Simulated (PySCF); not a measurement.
Gas-phase reaction: 2 SbF3 + 3 H2 → 2 SbH3 + 6 F

Computed with PySCF (xtb for GFN2) and rigid-rotor harmonic-oscillator thermochemistry at 1 bar. † marks an energy on the PBE0/def2-TZVP geometry and frequencies; other levels use their own. CCSD(T) freezes the core. Open shells (unrestricted): F (multiplicity 2, electronic degeneracy 6); the rest are closed-shell singlets. GFN2 has no spin-polarisation term. Spin-orbit splitting is ignored; it lowers the true energy and changes the entropy of F. Sb: scalar-relativistic def2 core potential, no spin-orbit coupling. CCSD(T) isn't extrapolated to the basis-set limit; its ΔH°(298 K) is 2055.1 kJ in def2-SVP and 2278.2 kJ in def2-TZVPP. The harmonic model lacks anharmonicity and excited electronic states, which grow with temperature; levels with a mode under 35 cm⁻¹ are left out.

ΔH° and ΔS° at 298 K: CCSD(T)/def2-SVP† 2055 kJ, 431 J/K; GFN2-xTB 2363 kJ, 398 J/K; M06-2X/def2-TZVP† 2455 kJ, 431 J/K; PBE0/def2-SVP† 2149 kJ, 431 J/K; r2SCAN/def2-TZVP† 2399 kJ, 431 J/K; ωB97M-V/def2-TZVP† 2375 kJ, 431 J/K.

**Question.** With the heat capacities included, give log10 K (1 bar) at 500, 600, 1600, 1800, 2500 K from CCSD(T)/def2-SVP†, GFN2-xTB, M06-2X/def2-TZVP†, PBE0/def2-SVP†, r2SCAN/def2-TZVP†, ωB97M-V/def2-TZVP†.

**Answer.** 
| T (K) | CCSD(T)/def2-SVP† | GFN2-xTB | M06-2X/def2-TZVP† | PBE0/def2-SVP† | r2SCAN/def2-TZVP† | ωB97M-V/def2-TZVP† |
|---|---|---|---|---|---|---|
| 500 | -192.3 | -226.2 | -234.1 | -202.0 | -228.2 | -225.7 |
| 600 | -156.5 | -185.2 | -191.4 | -164.7 | -186.5 | -184.4 |
| 1600 | -44.8 | -56.8 | -57.9 | -47.9 | -56.1 | -55.3 |
| 1800 | -37.4 | -48.2 | -49.0 | -40.1 | -47.3 | -46.6 |
| 2500 | -20.5 | -28.9 | -28.9 | -22.5 | -27.7 | -27.2 |
